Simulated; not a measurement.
Related cells compared by their band gap.

Cell A: Si (Pm-3n), 46 atoms in the cell; this is a structure built by hand that this text hasn't matched to a measured one, k-point mesh 4×4×4 on the run's own vectors.
```
CELL_PARAMETERS angstrom
     10.23157     0.00000     0.00000
      0.00000    10.23157     0.00000
      0.00000     0.00000    10.23157
ATOMIC_POSITIONS crystal
  Si 0.25000 0.00000 0.50000
  Si 0.75000 0.00000 0.50000
  Si 0.50000 0.25000 0.00000
  Si 0.50000 0.75000 0.00000
  Si 0.00000 0.50000 0.25000
  Si 0.00000 0.50000 0.75000
  Si 0.18368 0.18368 0.18368
  Si 0.81632 0.81632 0.18368
  Si 0.81632 0.18368 0.81632
  Si 0.18368 0.81632 0.81632
  Si 0.68368 0.68368 0.31632
  Si 0.31632 0.31632 0.31632
  Si 0.68368 0.31632 0.68368
  Si 0.31632 0.68368 0.68368
  Si 0.81632 0.81632 0.81632
  Si 0.18368 0.18368 0.81632
  Si 0.18368 0.81632 0.18368
  Si 0.81632 0.18368 0.18368
  Si 0.31632 0.31632 0.68368
  Si 0.68368 0.68368 0.68368
  Si 0.31632 0.68368 0.31632
  Si 0.68368 0.31632 0.31632
  Si 0.00000 0.30783 0.11719
  Si 0.00000 0.69217 0.11719
  Si 0.00000 0.30783 0.88281
  Si 0.00000 0.69217 0.88281
  Si 0.11719 0.00000 0.30783
  Si 0.11719 0.00000 0.69217
  Si 0.88281 0.00000 0.30783
  Si 0.88281 0.00000 0.69217
  Si 0.30783 0.11719 0.00000
  Si 0.69217 0.11719 0.00000
  Si 0.30783 0.88281 0.00000
  Si 0.69217 0.88281 0.00000
  Si 0.80783 0.50000 0.38281
  Si 0.19217 0.50000 0.38281
  Si 0.80783 0.50000 0.61719
  Si 0.19217 0.50000 0.61719
  Si 0.50000 0.61719 0.19217
  Si 0.50000 0.61719 0.80783
  Si 0.50000 0.38281 0.19217
  Si 0.50000 0.38281 0.80783
  Si 0.61719 0.80783 0.50000
  Si 0.61719 0.19217 0.50000
  Si 0.38281 0.80783 0.50000
  Si 0.38281 0.19217 0.50000
```

Cell B: Si (I-43m), 23 atoms in the cell; this is a structure built by hand that this text hasn't matched to a measured one, k-point mesh 5×5×5 on the run's own vectors.
```xyz
23
Lattice="-5.0527 5.0527 5.0527 5.0527 -5.0527 5.0527 5.0527 5.0527 -5.0527" Properties=species:S:1:pos:R:3 pbc="T T T"
Si     3.6815     3.6815     6.4239
Si     5.9067     1.4456     4.1987
Si     1.4456     5.9067     4.1987
Si     4.1987     4.1987    -1.4456
Si    -3.6815     3.6815     3.6815
Si     4.1987     1.4456     5.9067
Si     4.1987     5.9067     1.4456
Si    -1.4456     4.1987     4.1987
Si     3.6815    -3.6815     3.6815
Si     5.9067     4.1987     1.4456
Si     1.4456     4.1987     5.9067
Si     4.1987    -1.4456     4.1987
Si     0.0000     0.0000     0.0000
Si     1.3712     1.3712     1.3712
Si     5.0527     0.0000     2.5264
Si     2.5264     5.0527     0.0000
Si     0.0000     2.5264     5.0527
Si     2.5264     0.0000     5.0527
Si     0.0000     5.0527     2.5264
Si     5.0527     2.5264     0.0000
Si     0.8540     3.6071     0.8540
Si     0.8540     0.8540     3.6071
Si     3.6071     0.8540     0.8540
```

Computed with an electronic-structure code (plane waves, PAW), the program's default PAW set, cutoff 500 eV. The structures are at rest with PBE; other levels are single points on them. Neutral cells; Fermi-Dirac smearing of at most 0.05 eV in the solids, energies taken to zero width. The lattices are those relaxed with PBE, so at other levels the solids can be strained. Larger cells are relaxed from a start prepared with the learned potential CHGNet, on a coarser mesh till forces fall under 0.03 eV/Å, which some starts already meet. No structure search was made; lower ones may exist. A dispersion term ran beside these levels; it doesn't touch the electrons. Gaps are highest filled to lowest empty Kohn-Sham level on the run's k-point mesh, states of defects and surfaces included; edges off the mesh make the true gap smaller, and under 0.08 eV counts as none; a gap is called direct where the least direct separation is within 0.02 eV of it.

Problem. Predict the band gap (eV) of each cell with r2SCAN.

Solution. 
```
cell  r2SCAN
----  ------
A       1.46
B       1.57
```

With r2SCAN the value of B exceeds that of A by 0.11 eV.

The program is a first-principles code.
